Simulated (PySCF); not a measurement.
Gas-phase reaction: 3 vinylsilane + SiH3Cl = (CH3)3SiCl + 3 CH3SiH

Energies from PySCF (xtb for GFN2), thermal terms from the rigid-rotor harmonic-oscillator model, ideal gas at 1 bar. † marks an energy on the PBE0/def2-TZVP geometry and frequencies; other levels use their own. MP2 and CCSD(T) freeze the core. All species are closed-shell singlets. CH3SiH: computed as isolated molecules; such fragments, hydroxides, amides, oligomers or adducts are transient or little studied in the gas. MP2 isn't extrapolated to the basis-set limit. CCSD(T) isn't extrapolated to the basis-set limit.

| level | ΔH°(298 K), kJ |
|---|---|
| BLYP/def2-TZVP† | 162 |
| CCSD(T)/def2-SVP† | (withheld) |
| GFN2-xTB | 327 |
| HF/def2-TZVP† | (withheld) |
| M06-2X/def2-TZVP† | (withheld) |
| MP2/def2-SVP† | 160 |
| MP2/def2-TZVPP† | 151 |
| PBE/def2-TZVP† | (withheld) |
| ωB97M-V/def2-TZVP† | 113 |

Problem. Some entries are withheld; supply them.

Solution. 
- CCSD(T)/def2-SVP†, ΔH°(298 K), kJ: 154
- HF/def2-TZVP†, ΔH°(298 K), kJ: 206
- M06-2X/def2-TZVP†, ΔH°(298 K), kJ: 114
- PBE/def2-TZVP†, ΔH°(298 K), kJ: 126
